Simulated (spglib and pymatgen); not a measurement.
## Ba$_{3}$CrN$_{3}$: a form to analyse

Space group P6₃/m (No. 176); a = 8.338 Å, b = 8.338 Å, c = 5.497 Å, α = 90.00°, β = 90.00°, γ = 120.00°

```json
[
 {"atom": "Ba", "site": "6h", "symmetry": "m..", "x": "0.3611", "y": "0.2800", "z": "0.2500"},
 {"atom": "Cr", "site": "2c", "symmetry": "-6..", "x": "0.3333", "y": "0.6667", "z": "0.2500"},
 {"atom": "N", "site": "6h", "symmetry": "m..", "x": "0.1351", "y": "0.4536", "z": "0.2500"}
]
```

### Question
Which reflections appear in the electron diffraction pattern down [111]?

### Answer
one of each Friedel pair, out to 0.66 1/Å (kinematic intensities, thin crystal, no double diffraction; above 0.5 % of the strongest):

| hkl | g (1/Å) | d (Å) | I (%) |
|---|---|---|---|
| 1 -1 0 | 0.138 | 7.221 | 6.2 |
| 2 -2 0 | 0.277 | 3.610 | 23 |
| 2 -1 -1 | 0.301 | 3.322 | 100 |
| 1 -2 1 | 0.301 | 3.322 | 100 |
| 2 -3 1 | 0.409 | 2.445 | 7.4 |
| 3 -3 0 | 0.415 | 2.407 | 60 |
| 1 1 -2 | 0.436 | 2.295 | 11 |
| 2 0 -2 | 0.457 | 2.187 | 10 |
| 0 2 -2 | 0.457 | 2.187 | 10 |
| 3 -1 -2 | 0.516 | 1.937 | 62 |
| 1 -3 2 | 0.516 | 1.937 | 25 |
| 4 -3 -1 | 0.531 | 1.882 | 34 |
| 4 -4 0 | 0.554 | 1.805 | 12 |
| 1 2 -3 | 0.657 | 1.521 | 3.1 |
| 5 -4 -1 | 0.660 | 1.515 | 0.7 |
| 4 -5 1 | 0.660 | 1.515 | 1.7 |

Structure: Materials Project mp-12905, relaxed with DFT. (spglib and pymatgen; tolerance 0.01 Å.)
